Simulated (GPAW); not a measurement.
# Si/Au(110) in an electric field

Wanted: the out-of-plane polarisability of Si/Au(110).

Program: GPAW 26.7.0. Level of theory: GPAW, PAW setups; slab in vacuum, relaxation, in the first sound run; inputs show where later runs differ. Results are calculated unless marked as measured.

## Step 1: The structure

The cell holds 6 atoms: 5 Au and 1 Si. Its edges and angles: a = 4.080 Å, b = 2.885 Å, c = 23.371 Å, α = 90.0°, β = 90.0°, γ = 90.0°. Vacuum lies along c.

## Step 2: Relaxing the atoms

Forces are removed first; all later runs use this geometry. The lowest 3 atoms are held at bulk positions and keep their forces.

Input file run.py:

```python
import json
import numpy as np
from ase import Atoms
from ase.constraints import FixAtoms
from ase.optimize import BFGS
from gpaw import GPAW, PW

slab = Atoms(
    ['Au', 'Au', 'Au', 'Au', 'Au', 'Si'],
    positions=[
        [0.00000, 0.00000, 8.00000],
        [2.04000, 1.44250, 9.44250],
        [0.00000, 0.00000, 10.88500],
        [2.04000, 1.44250, 12.32749],
        [0.00000, 0.00000, 13.76999],
        [2.04000, 0.00000, 15.37144]],
    cell=[[4.08, 0.0, 0.0], [0.0, 2.885, 0.0], [0.0, 0.0, 23.37144]],
    pbc=[True, True, False])

slab.calc = GPAW(mode=PW(400), xc='PBE', kpts={'size': (8, 11, 1), 'gamma': True},
                 occupations={'name': 'fermi-dirac', 'width': 0.1}, nbands='200%',
                 convergence={'density': 1e-05}, maxiter=200,
                 poissonsolver={'dipolelayer': 'xy'},
                 symmetry={'tolerance': 1e-3, 'extra_ids': [1, 1, 1, 0, 0, 0]}, txt='slab.txt')
result = {}
slab.set_constraint(FixAtoms([0, 1, 2]))
path = []
opt = BFGS(slab, maxstep=0.2)
opt.attach(lambda: path.append((slab.get_potential_energy(), slab.positions.tolist(), slab.get_forces().tolist())))
result['relaxed'] = bool(opt.run(fmax=0.03, steps=40))
result['path'] = path
energy = slab.get_potential_energy()
fermi = slab.calc.get_fermi_level()
v = slab.calc.get_electrostatic_potential().mean((0, 1)) - fermi
n = slab.calc.get_pseudo_density().mean((0, 1))
L = slab.cell[2, 2]
z = np.arange(len(v)) * L / len(v)
low, high = slab.positions[:, 2].min(), slab.positions[:, 2].max()
below, above = np.interp([low - 5.8, high + 5.8], z, v)
slopes = [np.interp(x, z, np.gradient(v, z)) for x in (low - 5.8, high + 5.8)]
eps = np.array([[slab.calc.get_eigenvalues(k, s) for k in range(len(slab.calc.get_ibz_k_points()))]
                for s in range(slab.calc.get_number_of_spins())]) - fermi
top, bottom = eps[eps < 0].max(), eps[eps > 0].min()
dipole = slab.get_dipole_moment()[2]
print(f'energy {energy:.4f} eV, Fermi level {fermi:.4f} eV, dipole {dipole:.5f} e A')
print(f'potential 5.8 A off the faces, from the Fermi level: lower {below:.4f} eV, upper {above:.4f} eV')
print(f'slope of the potential there: lower {slopes[0]:.5f}, upper {slopes[1]:.5f} eV/A')
print(f'nearest levels on the mesh: {top:.4f} and {bottom:.4f} eV')
print('magnetic moment', round(slab.get_magnetic_moment(), 3))
result.update(energy=energy, fermi=fermi, dipole=dipole, below=below, above=above, slopes=slopes, edges=[top, bottom],
              z=z.tolist(), v=v.tolist(), n=n.tolist(), positions=slab.positions.tolist(),
              forces=slab.get_forces(apply_constraint=False).tolist(), moments=slab.get_magnetic_moments().tolist())
json.dump(result, open('result.json', 'w'))
```

Started as:

```sh
$ OMP_NUM_THREADS=1 OPENBLAS_NUM_THREADS=1 python run.py
```

The program printed:

```text
Step          Energy          fmax
BFGS:    0      -19.261139        1.416960
BFGS:    1      -19.298618        1.266157
BFGS:    2      -19.439630        0.307366
BFGS:    3      -19.444600        0.278586
BFGS:    4      -19.446229        0.250776
BFGS:    5      -19.456050        0.126099
BFGS:    6      -19.456819        0.114741
BFGS:    7      -19.457690        0.131570
BFGS:    8      -19.459417        0.139170
BFGS:    9      -19.461797        0.115146
BFGS:   10      -19.463761        0.066272
BFGS:   11      -19.464462        0.019372
energy -19.4312 eV, Fermi level 0.5597 eV, dipole 0.02428 e A
potential 5.8 A off the faces, from the Fermi level: lower 4.8850 eV, upper 4.5078 eV
slope of the potential there: lower -0.00002, upper 0.00002 eV/A
nearest levels on the mesh: -0.0056 and 0.0557 eV
magnetic moment 0.0
```

The job ended after 36 min (1 thread of Arm Neoverse V1, shared host; peak memory 0.37 GiB).

Step by step:

| step | energy less that of the first step (eV) | largest force (eV/Å) |
| --- | --- | --- |
| 1 | 0.0000 | 1.4170 |
| 2 | -0.0381 | 1.2662 |
| 3 | -0.1859 | 0.3074 |
| 4 | -0.1901 | 0.2786 |
| 5 | -0.1917 | 0.2508 |
| 6 | -0.2013 | 0.1261 |
| 7 | -0.2022 | 0.1147 |
| 8 | -0.2031 | 0.1316 |
| 9 | -0.2047 | 0.1392 |
| 10 | -0.2068 | 0.1151 |
| 11 | -0.2082 | 0.0663 |
| 12 | -0.2086 | 0.0194 |

The atoms that moved most (Å):

| atom | dx | dy | dz | length |
| --- | --- | --- | --- | --- |
| Au5 | 0.000 | 0.000 | 0.276 | 0.276 |
| Au4 | 0.000 | 0.000 | 0.146 | 0.146 |
| Si6 | 0.000 | 0.000 | 0.020 | 0.020 |

The relaxed structure:

```xyz
6
Lattice="4.0800 0.0000 0.0000 0.0000 2.8850 0.0000 0.0000 0.0000 23.3714" Properties=species:S:1:pos:R:3
Au    0.0000    0.0000    8.0000
Au    2.0400    1.4425    9.4425
Au    0.0000    0.0000   10.8850
Au    2.0400    1.4425   12.4737
Au    0.0000    0.0000   14.0460
Si    2.0400    0.0000   15.3915
```

Numbers from this step:

* dipole along the normal: 0.02428 e·Å
* levels nearest the Fermi level on the mesh: -0.005574, 0.05565 eV from the Fermi level
* upper work function: 4.508 eV
* lower work function: 4.885 eV

The electrostatic potential energy of an electron (without an applied field's), less the Fermi level, planar mean oscillates, so the rows of the table below give means over windows of 1.51 Å about each position, cut where the curve ends. Its maxima inside the range that stand out by 2 % of the span (Å: eV): 8.8: -6.04, 10.2: -6.28, 11.7: -4.21, 13.2: -4.78, 14.8: -6.50. Its minima: 8.0: -12.8, 9.4: -13.5, 10.9: -13.3, 12.4: -13.2, 14.1: -14.0, 15.4: -9.94.

Table of electrostatic potential energy of an electron (without an applied field's), less the Fermi level, planar mean by z; means over each step:

| z (Å) | electrostatic potential energy of an electron (without an applied field's), less the Fermi level, planar mean (eV) |
| --- | --- |
| 0.76 | 4.86 |
| 2.27 | 4.88 |
| 3.78 | 4.88 |
| 5.29 | 4.85 |
| 6.80 | 2.19 |
| 8.31 | -9.07 |
| 9.82 | -9.85 |
| 11.33 | -8.65 |
| 12.84 | -8.89 |
| 14.35 | -10.0 |
| 15.86 | -3.75 |
| 17.37 | 4.19 |
| 18.88 | 4.50 |
| 20.39 | 4.51 |
| 21.90 | 4.51 |

Table of pseudo valence density, planar mean by z:

| z (Å) | pseudo valence density, planar mean (e/Å³) |
| --- | --- |
| 0.00 | 0 |
| 0.65 | 0 |
| 1.30 | 0 |
| 1.95 | 0 |
| 2.60 | 0 |
| 3.03 | 1.7e-6 |
| 3.68 | 1.1e-5 |
| 4.33 | 6.2e-5 |
| 4.98 | 3.7e-4 |
| 5.63 | 0.00218 |
| 6.28 | 0.0137 |
| 6.92 | 0.0977 |
| 7.57 | 0.462 |
| 8.22 | 0.726 |
| 8.66 | 0.493 |
| 9.31 | 0.803 |
| 9.95 | 0.529 |
| 10.60 | 0.687 |
| 11.25 | 0.585 |
| 11.90 | 0.454 |
| 12.55 | 0.813 |
| 13.20 | 0.427 |
| 13.85 | 0.743 |
| 14.50 | 0.529 |
| 14.93 | 0.332 |
| 15.58 | 0.178 |
| 16.23 | 0.107 |
| 16.88 | 0.0251 |
| 17.53 | 0.00438 |
| 18.18 | 7.3e-4 |
| 18.83 | 1.2e-4 |
| 19.48 | 2.0e-5 |
| 20.13 | 3.6e-6 |
| 20.56 | 1.2e-6 |
| 21.21 | 0 |
| 21.86 | 0 |
| 22.51 | 0 |
| 23.16 | 0 |

The relaxation lowered the energy of the cell by 0.209 eV (energies extrapolated to zero smearing; the optimiser's log prints free energies). The largest force left on a free atom is 0.019 eV/Å.

## Step 3: Plane waves, PBE

With the geometry fixed, the planar mean of the potential gives the vacuum level on each side.

This step: GPAW, PAW setups; slab in vacuum (GPAW 26.7.0).

run.py: that of step 2 with these lines changed.

```diff
@@ -3,4 +3,2 @@
 from ase import Atoms
-from ase.constraints import FixAtoms
-from ase.optimize import BFGS
 from gpaw import GPAW, PW
@@ -13,5 +11,5 @@
         [0.00000, 0.00000, 10.88500],
-        [2.04000, 1.44250, 12.32749],
-        [0.00000, 0.00000, 13.76999],
-        [2.04000, 0.00000, 15.37144]],
+        [2.04000, 1.44250, 12.47372],
+        [-0.00000, -0.00000, 14.04596],
+        [2.04000, -0.00000, 15.39150]],
     cell=[[4.08, 0.0, 0.0], [0.0, 2.885, 0.0], [0.0, 0.0, 23.37144]],
@@ -23,10 +21,4 @@
                  poissonsolver={'dipolelayer': 'xy'},
-                 symmetry={'tolerance': 1e-3, 'extra_ids': [1, 1, 1, 0, 0, 0]}, txt='slab.txt')
+                 symmetry={'tolerance': 1e-3}, txt='slab.txt')
 result = {}
-slab.set_constraint(FixAtoms([0, 1, 2]))
-path = []
-opt = BFGS(slab, maxstep=0.2)
-opt.attach(lambda: path.append((slab.get_potential_energy(), slab.positions.tolist(), slab.get_forces().tolist())))
-result['relaxed'] = bool(opt.run(fmax=0.03, steps=40))
-result['path'] = path
 energy = slab.get_potential_energy()
```

The program printed:

```text
energy -19.4312 eV, Fermi level 0.5597 eV, dipole 0.02419 e A
potential 5.8 A off the faces, from the Fermi level: lower 4.8850 eV, upper 4.5079 eV
slope of the potential there: lower -0.00001, upper 0.00000 eV/A
nearest levels on the mesh: -0.0056 and 0.0556 eV
magnetic moment 0.0
```

The job ended after 4.6 min (1 thread; peak memory 0.36 GiB).

This step gave:

- dipole along the normal: 0.02419 e·Å
- levels nearest the Fermi level on the mesh: -0.005591, 0.05562 eV from the Fermi level

The electrostatic potential energy of an electron (without an applied field's), less the Fermi level, planar mean oscillates, so the rows of the table below give means over windows of 1.51 Å about each position, cut where the curve ends. Its maxima inside the range that stand out by 2 % of the span (Å: eV): 8.8: -6.04, 10.2: -6.28, 11.7: -4.21, 13.2: -4.78, 14.8: -6.49. Its minima: 8.0: -12.8, 9.4: -13.5, 10.9: -13.3, 12.4: -13.2, 14.1: -14.0, 15.4: -9.94.

The electrostatic potential energy of an electron (without an applied field's), less the Fermi level, planar mean by z; means over each step:

z (Å), electrostatic potential energy of an electron (without an applied field's), less the Fermi level, planar mean (eV) and a bar from the least value:
```
     0.76        4.9 ##############################
     2.27        4.9 ##############################
     3.78        4.9 ##############################
     5.29        4.8 ##############################
     6.80        2.2 #########################
     8.31       -9.1 ##
     9.82       -9.8 
    11.33       -8.6 ###
    12.84       -8.9 ##
    14.35      -10.0 
    15.86       -3.7 #############
    17.37        4.2 #############################
    18.88        4.5 #############################
    20.39        4.5 #############################
    21.90        4.5 #############################
```

Pseudo valence density, planar mean against z:

| z (Å) | pseudo valence density, planar mean (e/Å³) |
| --- | --- |
| 0.00 | 0 |
| 0.65 | 0 |
| 1.30 | 0 |
| 1.95 | 0 |
| 2.60 | 0 |
| 3.03 | 1.7e-6 |
| 3.68 | 1.1e-5 |
| 4.33 | 6.3e-5 |
| 4.98 | 3.7e-4 |
| 5.63 | 0.00218 |
| 6.28 | 0.0137 |
| 6.92 | 0.0977 |
| 7.57 | 0.462 |
| 8.22 | 0.726 |
| 8.66 | 0.493 |
| 9.31 | 0.803 |
| 9.95 | 0.529 |
| 10.60 | 0.687 |
| 11.25 | 0.585 |
| 11.90 | 0.454 |
| 12.55 | 0.813 |
| 13.20 | 0.427 |
| 13.85 | 0.743 |
| 14.50 | 0.529 |
| 14.93 | 0.332 |
| 15.58 | 0.178 |
| 16.23 | 0.107 |
| 16.88 | 0.0251 |
| 17.53 | 0.00438 |
| 18.18 | 7.3e-4 |
| 18.83 | 1.2e-4 |
| 19.48 | 2.0e-5 |
| 20.13 | 3.6e-6 |
| 20.56 | 1.2e-6 |
| 21.21 | 0 |
| 21.86 | 0 |
| 22.51 | 0 |
| 23.16 | 0 |

Force by atom:

| atom | x (eV/Å) | y (eV/Å) | z (eV/Å) | size |
| --- | --- | --- | --- | --- |
| Au1 | 0.000 | 0.000 | -0.127 | 0.127 |
| Au2 | 0.000 | 0.000 | -0.413 | 0.413 |
| Au3 | 0.000 | 0.000 | 0.564 | 0.564 |
| Au4 | 0.000 | 0.000 | -0.020 | 0.020 |
| Au5 | 0.000 | 0.000 | -0.017 | 0.017 |
| Si6 | 0.000 | 0.000 | 0.014 | 0.014 |

The potential is flat to 7.4e-6 eV/Å where it is read, so the vacuum is wide enough.

## Step 4: Field on

A uniform field along the normal polarises the slab; the atoms stay fixed, so this is the electronic response alone.

run.py: that of step 3 with these lines changed.

```diff
@@ -4,2 +4,3 @@
 from gpaw import GPAW, PW
+from gpaw.external import ConstantElectricField
 
@@ -21,2 +22,3 @@
                  poissonsolver={'dipolelayer': 'xy'},
+                 external=ConstantElectricField(-0.2, [0, 0, 1]),
                  symmetry={'tolerance': 1e-3}, txt='slab.txt')
```

The program printed:

```text
energy -19.4393 eV, Fermi level 0.5576 eV, dipole -0.10575 e A
potential 5.8 A off the faces, from the Fermi level: lower 3.8868 eV, upper 5.5125 eV
slope of the potential there: lower 0.00000, upper 0.00002 eV/A
nearest levels on the mesh: -0.0042 and 0.0623 eV
magnetic moment 0.0
```

It took 5.3 min on 1 thread; peak memory 0.49 GiB.

This step gave:

```yaml
dipole_along_the_normal: -0.1058 e·Å
levels_nearest_the_fermi_level_on_the_mesh: -0.004152, 0.06230 eV from the Fermi level
potential_below_the_slab_the_applied_field_s_own_ramp_left_out: 3.887 eV from the Fermi level
potential_above_the_slab_the_applied_field_s_own_ramp_left_out: 5.513 eV from the Fermi level
```

The electrostatic potential energy of an electron (without an applied field's), less the Fermi level, planar mean oscillates, so the rows of the table below give means over windows of 1.51 Å about each position, cut where the curve ends. Its maxima inside the range that stand out by 2 % of the span (Å: eV): 8.8: -6.61, 10.2: -6.58, 11.7: -4.20, 13.3: -4.46, 14.8: -5.87, 22.8: 5.51. Its minima: 8.0: -13.5, 9.4: -14.0, 10.8: -13.5, 12.4: -13.1, 14.1: -13.5, 15.4: -9.21.

Table of electrostatic potential energy of an electron (without an applied field's), less the Fermi level, planar mean by z; means over each step:

| z (Å) | electrostatic potential energy of an electron (without an applied field's), less the Fermi level, planar mean (eV) |
| --- | --- |
| 0.76 | 3.99 |
| 2.27 | 3.89 |
| 3.78 | 3.89 |
| 5.29 | 3.85 |
| 6.80 | 1.27 |
| 8.31 | -9.74 |
| 9.82 | -10.2 |
| 11.33 | -8.72 |
| 12.84 | -8.66 |
| 14.35 | -9.49 |
| 15.86 | -2.92 |
| 17.37 | 5.18 |
| 18.88 | 5.51 |
| 20.39 | 5.51 |
| 21.90 | 5.51 |

Force by atom:

| atom | x (eV/Å) | y (eV/Å) | z (eV/Å) | size |
| --- | --- | --- | --- | --- |
| Au1 | 0.000 | 0.000 | -0.122 | 0.122 |
| Au2 | 0.000 | 0.000 | -0.413 | 0.413 |
| Au3 | 0.000 | 0.000 | 0.558 | 0.558 |
| Au4 | 0.000 | 0.000 | -0.016 | 0.016 |
| Au5 | 0.000 | 0.000 | -0.014 | 0.014 |
| Si6 | 0.000 | 0.000 | 0.010 | 0.010 |

The dipole is now -0.106 e Å, against 0.024 in the run without a field.

## Step 5: In a field

run.py: that of step 4 with these lines changed.

```diff
@@ -22,3 +22,3 @@
                  poissonsolver={'dipolelayer': 'xy'},
-                 external=ConstantElectricField(-0.2, [0, 0, 1]),
+                 external=ConstantElectricField(-0.1, [0, 0, 1]),
                  symmetry={'tolerance': 1e-3}, txt='slab.txt')
```

The program printed:

```text
energy -19.4320 eV, Fermi level 0.5591 eV, dipole -0.04058 e A
potential 5.8 A off the faces, from the Fermi level: lower 4.3852 eV, upper 5.0091 eV
slope of the potential there: lower -0.00000, upper 0.00001 eV/A
nearest levels on the mesh: -0.0048 and 0.0591 eV
magnetic moment 0.0
```

Elapsed: 5.5 min, on 1 thread; peak memory 0.49 GiB.

Numbers from this step:

```
dipole along the normal                                         : -0.04058 e·Å
levels nearest the Fermi level on the mesh                      : -0.004815, 0.05905 eV from the Fermi level
potential below the slab, the applied field's own ramp left out : 4.385 eV from the Fermi level
potential above the slab, the applied field's own ramp left out : 5.009 eV from the Fermi level
```

The electrostatic potential energy of an electron (without an applied field's), less the Fermi level, planar mean oscillates, so the rows of the table below give means over windows of 1.51 Å about each position, cut where the curve ends. Its maxima inside the range that stand out by 2 % of the span (Å: eV): 8.8: -6.32, 10.2: -6.43, 11.7: -4.20, 13.3: -4.62, 14.8: -6.18. Its minima: 8.0: -13.1, 9.4: -13.7, 10.8: -13.4, 12.4: -13.2, 14.1: -13.8, 15.4: -9.58.

Electrostatic potential energy of an electron (without an applied field's), less the Fermi level, planar mean against z; means over each step:

| z (Å) | electrostatic potential energy of an electron (without an applied field's), less the Fermi level, planar mean (eV) |
| --- | --- |
| 0.76 | 4.42 |
| 2.27 | 4.39 |
| 3.78 | 4.38 |
| 5.29 | 4.35 |
| 6.80 | 1.73 |
| 8.31 | -9.41 |
| 9.82 | -10.0 |
| 11.33 | -8.68 |
| 12.84 | -8.77 |
| 14.35 | -9.76 |
| 15.86 | -3.34 |
| 17.37 | 4.68 |
| 18.88 | 5.00 |
| 20.39 | 5.01 |
| 21.90 | 5.01 |

Force by atom:

| atom | x (eV/Å) | y (eV/Å) | z (eV/Å) | size |
| --- | --- | --- | --- | --- |
| Au1 | 0.000 | 0.000 | -0.124 | 0.124 |
| Au2 | 0.000 | 0.000 | -0.414 | 0.414 |
| Au3 | 0.000 | 0.000 | 0.561 | 0.561 |
| Au4 | 0.000 | 0.000 | -0.018 | 0.018 |
| Au5 | 0.000 | 0.000 | -0.016 | 0.016 |
| Si6 | 0.000 | 0.000 | 0.011 | 0.011 |

The dipole is now -0.0406 e Å, against 0.024 in the run without a field.

## Step 6: In a field

run.py: that of step 5 with these lines changed.

```diff
@@ -22,3 +22,3 @@
                  poissonsolver={'dipolelayer': 'xy'},
-                 external=ConstantElectricField(-0.1, [0, 0, 1]),
+                 external=ConstantElectricField(-0.05, [0, 0, 1]),
                  symmetry={'tolerance': 1e-3}, txt='slab.txt')
```

The program printed:

```text
energy -19.4308 eV, Fermi level 0.5595 eV, dipole -0.00802 e A
potential 5.8 A off the faces, from the Fermi level: lower 4.6349 eV, upper 4.7582 eV
slope of the potential there: lower -0.00000, upper 0.00001 eV/A
nearest levels on the mesh: -0.0052 and 0.0574 eV
magnetic moment 0.0
```

The job ended after 5.3 min (1 thread; peak memory 0.49 GiB).

## Step 7: In a field

run.py: that of step 6 with these lines changed.

```diff
@@ -22,3 +22,3 @@
                  poissonsolver={'dipolelayer': 'xy'},
-                 external=ConstantElectricField(-0.05, [0, 0, 1]),
+                 external=ConstantElectricField(0.05, [0, 0, 1]),
                  symmetry={'tolerance': 1e-3}, txt='slab.txt')
```

The program printed:

```text
energy -19.4332 eV, Fermi level 0.5596 eV, dipole 0.05709 e A
potential 5.8 A off the faces, from the Fermi level: lower 5.1356 eV, upper 4.2580 eV
slope of the potential there: lower -0.00001, upper 0.00000 eV/A
nearest levels on the mesh: -0.0060 and 0.0540 eV
magnetic moment 0.0
```

Elapsed: 6.6 min, on 1 thread; peak memory 0.49 GiB.

## Step 8: In a field

run.py: that of step 7 with these lines changed.

```diff
@@ -22,3 +22,3 @@
                  poissonsolver={'dipolelayer': 'xy'},
-                 external=ConstantElectricField(0.05, [0, 0, 1]),
+                 external=ConstantElectricField(0.1, [0, 0, 1]),
                  symmetry={'tolerance': 1e-3}, txt='slab.txt')
```

The program printed:

```text
energy -19.4369 eV, Fermi level 0.5593 eV, dipole 0.08960 e A
potential 5.8 A off the faces, from the Fermi level: lower 5.3863 eV, upper 4.0088 eV
slope of the potential there: lower -0.00001, upper 0.00000 eV/A
nearest levels on the mesh: -0.0064 and 0.0521 eV
magnetic moment 0.0
```

Elapsed: 5.5 min, on 1 thread; peak memory 0.49 GiB.

The electrostatic potential energy of an electron (without an applied field's), less the Fermi level, planar mean oscillates, so the rows of the table below give means over windows of 1.51 Å about each position, cut where the curve ends. Its maxima inside the range that stand out by 2 % of the span (Å: eV): 2.4: 5.39, 8.8: -5.75, 10.2: -6.13, 11.7: -4.21, 13.2: -4.93, 14.8: -6.81. Its minima: 8.0: -12.4, 9.4: -13.3, 10.9: -13.2, 12.4: -13.3, 14.1: -14.3, 15.4: -10.3.

Electrostatic potential energy of an electron (without an applied field's), less the Fermi level, planar mean against z; means over each step:

| z (Å) | electrostatic potential energy of an electron (without an applied field's), less the Fermi level, planar mean (eV) |
| --- | --- |
| 0.76 | 5.30 |
| 2.27 | 5.39 |
| 3.78 | 5.39 |
| 5.29 | 5.34 |
| 6.80 | 2.66 |
| 8.31 | -8.74 |
| 9.82 | -9.66 |
| 11.33 | -8.61 |
| 12.84 | -9.00 |
| 14.35 | -10.3 |
| 15.86 | -4.16 |
| 17.37 | 3.71 |
| 18.88 | 4.00 |
| 20.39 | 4.01 |
| 21.90 | 4.01 |

The dipole is now 0.0896 e Å, against 0.024 in the run without a field.

[end of part 1 of 2]

[Logs are printed without paths, hosts, clocks, repeated set-up lines and the standing remarks that a program may print on its own settings, such as how far it seeks lower states.]

[Hosts, paths, dates, database ids (printed as entryN), source tags and the programs' standing remarks are cut or masked in the printed files.]
